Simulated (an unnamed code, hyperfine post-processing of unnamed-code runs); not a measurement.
# From spin density to shift: 17O in RbGdO2

A spin-polarised calculation (DFT, PBEsol+U, plane-wave PAW, default files (PAW set soft_2), collinear spin, scalar-relativistic; the unnamed code) with all Gd moments parallel (S = 3.5 each) puts a spin density ρ↑ − ρ↓ of -0.1522 e/Å³, counted along the moments, at one O nucleus (bonded to 3 Gd at 2.35 Å). Take g = 2, spin-only moments and Θ = 0 K (a pure Curie law); γ/2π of 17O is -5.7742 MHz/T.

**Task.** Find the contact field, the hyperfine constant and the contact shift at 298 K and 380 K, supposing that the crystal is a paramagnet with these local moments at both.

1. A spin density ρ_s carries a moment density μB ρ_s, and the contact field is B_c = (2μ₀/3) μB ρ_s. For 1 e/Å³ that is 7.769 T, so B_c = -1.182 T.

2. With H = A S·I summed over the ions, A = γB_c/(2πS) = -5.7742 × −1.182 / 3.5 = 1.95 MHz.

3. In a field B0 the paramagnet reaches only a fraction of saturation, M/M_sat = g μB (S + 1) B0 / [3 k_B (T − Θ)]. At 298 K this is 6.7622e-03 per tesla, or 4.77 % at 7.05 T.

4. The shift is that fraction of B_c over B0, so B0 drops out: δ = -1.182 × 6.7622e-03 × 10⁶ = -7990 ppm at 298 K.

5. At 380 K it scales by (298 − Θ)/(380 − Θ) = 0.784, to -6270 ppm.

6. The sign says that the spin at the nucleus is opposite to the Gd moments. Over this level and the 2 others of the session's ladder with the same moment and an open gap (any hybrids aside), the field runs from -1.33 to -1.14 T. The valence electrons alone give -1.66 T; the rest is the cores' response, which is the less certain part. Orbital and pseudocontact parts are not included.

Wall times in the study that this comes from, which may hold more runs than are used here (unnamed code, RbGdO2, 8 atoms), all on 4 threads of Arm Neoverse V1, shared host:

| run | level | k-mesh | cutoff | runs | wall time |
| --- | --- | --- | --- | --- | --- |
| relaxation of atoms and fields at the nuclei | PBEsol+U, spin-polarised | 6×6×6 | 420 eV | 1 | 70 s |
| SCF and fields at the nuclei | PBEsol+U, spin-polarised | 7×7×7 | 420 eV | 2 | 25 to 54 s each |
| SCF and fields at the nuclei | r2SCAN, spin-polarised | 7×7×7 | 500 eV | 1 | 81 s |
| SCF and fields at the nuclei | LDA+U, spin-polarised | 7×7×7 | 420 eV | 1 | 38 s |
| SCF and fields at the nuclei | PBE0, spin-polarised | 5×5×5 | 420 eV | 1 | 4 min |
| SCF and fields at the nuclei (altered settings) | PBEsol+U, spin-polarised | 7×7×7 | 420 eV | 1 | 51 s |

[Hosts, paths, dates, database ids (printed as entryN), source tags and the programs' standing remarks are cut or masked in the printed files.]
